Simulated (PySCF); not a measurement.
Gas-phase reaction: 4 C2HF5 → 6 CF3 + CH3CHF2

Method: PySCF energies plus ideal-gas RRHO corrections (1 bar). † marks an energy on the PBE0/def2-TZVP geometry and frequencies; other levels use their own. Open shells (unrestricted): CF3 (multiplicity 2); the rest are closed-shell singlets.

LDA/def2-TZVP† gives ΔH°(298 K) = 1248 kJ.

**Question.** What do PBE0/def2-TZVP, PBE0/def2-SVP†, BLYP/def2-TZVP† give?

**Answer.** PBE0/def2-TZVP: 1048 kJ; PBE0/def2-SVP†: 1094 kJ; BLYP/def2-TZVP†: 962 kJ. For scale, ΔH°(298 K) is 1248 kJ at this level, 1160 kJ at ωB97M-V/def2-TZVP†, and runs from 784 to 1248 kJ over the 19 levels computed.
